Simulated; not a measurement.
**PSi58H60+ (central Si replaced) (charge 1, multiplicity 1)**

Method: PBE-D3(BJ)/def2-SVP.

```json
{
 "HOMO": "-8.14 eV",
 "LUMO": "-5.32 eV",
 "HOMO–LUMO gap": "2.82 eV",
 "total_energy": "-17155.1210 Ha"
}
```

```xyz
119

P     -0.0004     0.0004     0.0029
Si    -1.3519    -1.3508     1.3587
Si    -1.3551     1.3515    -1.3499
Si     1.3509    -1.3545    -1.3497
Si     1.3538     1.3548     1.3530
Si    -2.7153    -2.7145     0.0045
Si    -2.7186    -0.0054    -2.7110
Si    -2.7133     0.0062     2.7218
Si    -2.7177     2.7146     0.0059
Si    -0.0061    -2.7175    -2.7114
Si     0.0047    -2.7124     2.7219
Si     0.0003     2.7131    -2.7140
Si    -0.0016     2.7188     2.7150
Si     2.7132    -2.7171     0.0067
Si     2.7135     0.0005    -2.7136
Si     2.7178    -0.0004     2.7152
Si     2.7156     2.7166    -0.0050
Si    -4.0824    -1.3544    -1.3458
Si    -4.0812     1.3534     1.3593
Si    -1.3552    -4.0812    -1.3463
Si    -1.3563    -1.3552    -4.0771
Si    -1.3490     1.3578     4.0843
Si    -1.3545     4.0819     1.3529
Si     1.3514    -4.0808     1.3594
Si     1.3570    -1.3485     4.0838
Si     1.3504     1.3501    -4.0786
Si     1.3507     4.0808    -1.3543
Si     4.0809    -1.3534     1.3531
Si     4.0802     1.3518    -1.3537
Si    -5.4498     0.0064     0.0004
Si     0.0034    -5.4493     0.0013
Si    -0.0022    -0.0040    -5.4462
Si    -0.0007    -0.0004     5.4523
Si     0.0037     5.4496     0.0044
Si     5.4490     0.0043     0.0044
Si    -4.0735    -4.0737     1.3920
Si    -4.0729    -1.3775     4.0839
Si    -4.0808     1.3786    -4.0709
Si    -4.0787     4.0740    -1.3794
Si    -1.3795    -4.0705     4.0853
Si    -1.3860     4.0709    -4.0749
Si     1.3783    -4.0786    -4.0719
Si     1.3847     4.0812     4.0719
Si     4.0718    -4.0791    -1.3782
Si     4.0730    -1.3859    -4.0731
Si     4.0786     1.3866     4.0730
Si     4.0774     4.0784     1.3777
Si    -5.4544    -2.8791     2.8918
Si    -5.4600     2.8896    -2.8876
Si    -2.8805    -5.4533     2.8942
Si    -2.8885    -2.8856     5.4651
Si    -2.8915     2.8810    -5.4542
Si    -2.8859     5.4536    -2.8822
Si     2.8866    -5.4592    -2.8868
Si     2.8841    -2.8912    -5.4533
Si     2.8858     2.8885     5.4536
Si     2.8931     5.4604     2.8853
Si     5.4536    -2.8873    -2.8797
Si     5.4586     2.8939     2.8861
H     -4.9195    -2.2449    -2.2332
H     -4.9176     2.2436     2.2477
H     -2.2464    -4.9179    -2.2335
H     -2.2458    -2.2447    -4.9132
H     -2.2373     2.2477     4.9212
H     -2.2424     4.9188     2.2431
H      2.2414    -4.9176     2.2477
H      2.2470    -2.2371     4.9203
H      2.2391     2.2395    -4.9156
H      2.2384     4.9170    -2.2456
H      4.9176    -2.2414     2.2435
H      4.9165     2.2395    -2.2448
H     -6.3176     0.8732    -0.8658
H     -6.3517    -0.8424     0.8492
H      0.8682    -6.3205    -0.8634
H     -0.8476    -6.3475     0.8519
H      0.8565    -0.8638    -6.3283
H     -0.8586     0.8524    -6.3337
H      0.8509     0.8509     6.3492
H     -0.8647    -0.8646     6.3248
H      0.8683     6.3212     0.8689
H     -0.8471     6.3476    -0.8466
H      6.3209     0.8684     0.8691
H      6.3464    -0.8462    -0.8474
H     -4.9081    -4.9093     0.4501
H     -4.9072    -0.4330     4.9168
H     -4.9155     0.4342    -4.9036
H     -4.9116     4.9093    -0.4359
H     -0.4351    -4.9036     4.9196
H     -0.4433     4.9046    -4.9106
H      0.4343    -4.9125    -4.9058
H      0.4419     4.9159     4.9063
H      4.9060    -4.9131    -0.4345
H      4.9078    -0.4430    -4.9073
H      4.9132     0.4442     4.9082
H      4.9109     4.9111     0.4322
H     -6.6477    -2.2364     2.2475
H     -5.9478    -3.8861     3.9010
H     -5.9327     3.9022    -3.9014
H     -6.6675     2.2604    -2.2568
H     -2.2385    -6.6482     2.2522
H     -3.8889    -5.9443     3.9033
H     -2.2574    -2.2535     6.6710
H     -3.9011    -3.8984     5.9400
H     -2.2537     2.2423    -6.6530
H     -3.9010     3.8918    -5.9397
H     -2.2420     6.6480    -2.2416
H     -3.8949     5.9451    -3.8905
H      3.8994    -5.9341    -3.8994
H      2.2554    -6.6652    -2.2551
H      3.8945    -3.9029    -5.9349
H      2.2488    -2.2550    -6.6548
H      3.8943     3.8972     5.9453
H      2.2435     2.2465     6.6482
H      3.9060     5.9363     3.8972
H      2.2610     6.6659     2.2536
H      6.6482    -2.2453    -2.2375
H      5.9450    -3.8965    -3.8878
H      5.9353     3.9066     3.8978
H      6.6635     2.2608     2.2543
```
Charge +1, spin multiplicity 1.
